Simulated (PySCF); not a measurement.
Gas-phase reaction: 4 CH₃SiH₂ = i-Si₄H₁₀ + C₄H₁₀ (isobutane)

Computed with PySCF and rigid-rotor harmonic-oscillator thermochemistry at 1 bar. † marks an energy on the PBE0/def2-TZVP geometry and frequencies; other levels use their own. 6-31G* has spherical d functions here. Open shells (unrestricted): CH₃SiH₂ (multiplicity 2); the rest are closed-shell singlets. CH₃SiH₂: computed as isolated molecules; such fragments, hydroxides, amides, oligomers or adducts are transient or little studied in the gas.

HF/6-31G* gives ΔH°(298 K) = -399 kJ.

### Question
What do PBE0/def2-SVP†, r2SCAN/def2-TZVP†, PBE/def2-SVP give?

### Answer
PBE0/def2-SVP†: -550 kJ; r2SCAN/def2-TZVP†: -504 kJ; PBE/def2-SVP: -548 kJ. For scale, ΔH°(298 K) is -399 kJ at this level, -563 kJ at ωB97M-V/def2-TZVP†, and runs from -624 to -369 kJ over the 17 levels computed († marks an energy on the PBE0/def2-TZVP geometry).
